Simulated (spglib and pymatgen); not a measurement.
**Ho$_{3}$(CoGe$_{2}$)$_{2}$: one structure**

Given:

```
Ho3(CoGe2)2
1.0
    5.29167    -2.04971     0.00000
    5.29167     2.04971     0.00000
   -2.39581     0.00000     7.56137
Ho Co Ge
3 2 4
Cartesian
  4.94435   0.00000   5.23368
  3.24319   0.00000   2.32769
  0.00000   0.00000   0.00000
  6.44614   0.00000   2.82803
  1.74140   0.00000   4.73334
  8.10930   0.00000   4.54529
  0.07825   0.00000   3.01608
  0.88659   0.00000   6.95155
  7.30095   0.00000   0.60982
```

Q: Determine the space group and list the independent atoms.

A: Monoclinic, point group 2/m, Pearson symbol mS18; the primitive cell holds 9 atoms. Sites, in one of the equivalent choices of origin:

Space group C2/m (No. 12); a = 10.5833 Å, b = 4.0994 Å, c = 7.9319 Å, α = γ = 90.00°, β = 107.58°

```
atom  site  symmetry       x       y       z
----  ----  --------  ------  ------  ------
Ho      4i         m  0.3761  0.0000  0.3078
Ho      2a       2/m  0.0000  0.0000  0.0000
Co      4i         m  0.3062  0.0000  0.6260
Ge      4i         m  0.0977  0.0000  0.3989
Ge      4i         m  0.2081  0.5000  0.0806
```

Structure: Materials Project mp-1078740, relaxed with DFT. Worked out with spglib and pymatgen to 0.01 Å.
